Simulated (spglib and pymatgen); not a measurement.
Space group Aea2 (No. 41); a = 19.416 Å, b = 9.782 Å, c = 8.393 Å, α = β = γ = 90.00°

| atom | site | symmetry | x | y | z |
|---|---|---|---|---|---|
| K | 8b | 1 | 0.1166 | 0.2990 | 0.1545 |
| Ge | 8b | 1 | 0.3648 | 0.2899 | 0.1610 |
| Hg | 8b | 1 | 0.2453 | 0.0454 | 0.3421 |
| Hg | 4a | ..2 | 0.0000 | 0.0000 | 0.0199 |
| S | 8b | 1 | 0.3673 | 0.1009 | 0.3111 |
| S | 8b | 1 | 0.3749 | 0.4804 | 0.3065 |
| S | 8b | 1 | 0.4621 | 0.2705 | 0.0165 |
| S | 8b | 1 | 0.2724 | 0.2930 | 0.0151 |

**Question.** Describe the stacking of atomic layers parallel to (001) and the surface mesh of an ideal cut.

**Answer.** Surface mesh 9.782 Å × 19.416 Å, angle 90.0°, area 189.92 Å². The stacking repeats (up to a lateral shift) every 4.196 Å. Layers (atoms within 0.1 Å grouped), per mesh:

```json
[
 {"layer": "1", "height (Å)": "0.01", "atoms": "S8 Hg2", "gap to next (Å)": "1.18"},
 {"layer": "2", "height (Å)": "1.20", "atoms": "K4 Ge4", "gap to next (Å)": "1.27"},
 {"layer": "3", "height (Å)": "2.46", "atoms": "S8", "gap to next (Å)": "0.28"},
 {"layer": "4", "height (Å)": "2.74", "atoms": "Hg4", "gap to next (Å)": "1.46"}
]
```

Structure: Materials Project mp-17792, relaxed with DFT. By spglib and pymatgen, symprec 0.01 Å.
